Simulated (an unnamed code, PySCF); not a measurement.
Species: Na3, charge 0, multiplicity 2. It need not be the lowest isomer of its formula. 
Geometry from a B3LYP-D3(BJ)/def2-TZVP (unnamed code) optimisation:
SMILES: [Na][Na][Na]
```xyz
3

Na    -2.2346    -0.7713     0.0293
Na     2.2343    -0.7722    -0.0208
Na     0.0002     1.5435    -0.0085
```
Charge 0, spin multiplicity 2.

Property: atomisation energy (electronic, to ground-state atoms), in kcal/mol. Correlated levels leave the core frozen unless marked. UHF or UKS for open shells. Spin-orbit coupling is left out. Non-relativistic. The coupled-cluster limit lacks core correlation, which all-electron functionals hold. Basis-set limits of correlation are two-point, X^-3; Hartree-Fock from the larger set. The bracket is a focal-point correction in the basis named.

```
level                                                       program  atomisation energy (kcal/mol)  minus last row
----------------------------------------------------------  -------  -----------------------------  --------------
HF/def2-TZVPD                                                 PySCF                            1.7           -21.4
revPBE/def2-TZVPD                                           unnamed                           24.7             1.6
TPSSh/def2-TZVPD                                              PySCF                           28.0             4.9
B2GP-PLYP/def2-TZVPD                                        unnamed                           19.7            -3.4
SCS-MP2/6-31G                                               unnamed                           10.5           -12.6
RI-MP2/CBS(def2-TZVPP,def2-QZVPP)+[CCSD(T)-MP2]/def2-QZVPP  unnamed                           23.4             0.3
CCSD(T)/CBS(def2-TZVPPD,def2-QZVPPD)                        unnamed                           23.1             0.0
```

The UHF reference is spin-contaminated (<S^2> 0.18 over the pure value in the largest basis). The T1 diagnostic of CCSD in the largest basis is 0.078, which is high, so the coupled-cluster rows are less sure than usual.
